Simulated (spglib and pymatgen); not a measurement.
Rb$_{2}$Cd(PSe$_{3}$)$_{2}$: monoclinic, a = 6.7632 Å, b = 12.9450 Å, c = 9.7255 Å, α = 90.00°, β = 125.42°, γ = 90.00°.

### Question
Give the spacings of the planes (-1 1 0) and (2 -1 3) and the angle between them.

### Answer
d(-1 1 0) = 5.071 Å, d(2 -1 3) = 1.507 Å, angle between normals 148.6°; both lie in the zone [3 3 -1].

### Question
Give the spacings of the planes (1 3 -1) and (2 1 -1) and the angle between them.

### Answer
d(1 3 -1) = 3.627 Å, d(2 1 -1) = 3.154 Å, angle between normals 46.8°; both lie in the zone [-2 -1 -5].

### Question
Compute d for (213) and (211) and their interplanar angle.

### Answer
d(213) = 1.507 Å, d(211) = 2.200 Å, angle between normals 14.8°; both lie in the zone [-1 2 0].

The structure is the DFT-relaxed one (GGA, GGA+U or r2SCAN) of Materials Project entry mp-541897. Analysis: spglib and pymatgen, 0.01 Å.
